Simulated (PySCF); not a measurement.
A small calculation by hand: chemical shift, span and skew from a shielding tensor

C3H2F3, SMILES C(F)(F)(C=[CH])F (connectivity only; charge and spin as stated), charge +1, multiplicity 1. Atoms are numbered in the order given.

```xyz
8

C     -0.0291    -2.1317     0.0000
C      0.6427    -1.0641     0.0000
C     -0.0229     0.4107     0.0000
F     -1.3315     0.3058     0.0000
F      0.4072     1.0028     1.0829
F      0.4072     1.0028    -1.0829
H     -0.6426    -3.0360     0.0000
H      1.7519    -1.0561     0.0000
```
Charge +1, spin multiplicity 1.

Coordinates come from a B3LYP-D3(BJ)/def2-SVP optimisation. The multiplicity is an assumed one; no other spin state was optimised. The isomer is the one that the SMILES or the coordinates give; other isomers of the formula were not compared.

GIAO shieldings from PySCF with PBE/pcSseg-1, non-relativistic, no solvent. The symmetric part of the tensor of C1 has the principal values -238.8, -206.5, -20.7 ppm. The same nucleus in TMS has σ = 182.0 ppm at this level (PySCF, at its B3LYP-D3(BJ)/def2-TZVP geometry).

Question: Work out the isotropic shielding, the ¹³C shift against TMS, the span and the skew.

Answer: 
σ(iso) = (σ11 + σ22 + σ33)/3 = -155.3 ppm. δ = σ(ref) − σ(iso) = 182.0 − (-155.3) = 337.3 ppm.
Span Ω = σ33 − σ11 = 218.1 ppm. Skew κ = 3(σ(iso) − σ22)/Ω = 0.70. Tumbling in solution averages the tensor to δ; in a static solid the shielding alone would spread this spin-1/2 line over Ω.
